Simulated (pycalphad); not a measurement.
Source of the numbers: pycalphad with the COST 507 light-alloy database (1999); pressure 1 atm. The database dates from 1999; later assessments differ in places, in temperatures and in the compounds included. Phase fractions are per mole of atoms. Diffusion is slow at the low end, where real alloys seldom reach equilibrium.

**Question.** Give the equilibrium state of Zr-9.133Sn (wt.%) at 750 K.

**Answer.** hcp, fraction 0.646, with 0.19 Sn wt.%; SNZR4, fraction 0.354, with 24.5 Sn wt.%.

**Question.** Give the equilibrium state of Zr-9.133Sn (wt.%) at 1350 K.

**Answer.** bcc, fraction 0.850, with 6.3 Sn wt.%; SNZR4, fraction 0.150, with 24.5 Sn wt.%.

Database names, with the compositions (at.%) that they take in these runs: SNZR4: Zr 80 Sn 20.
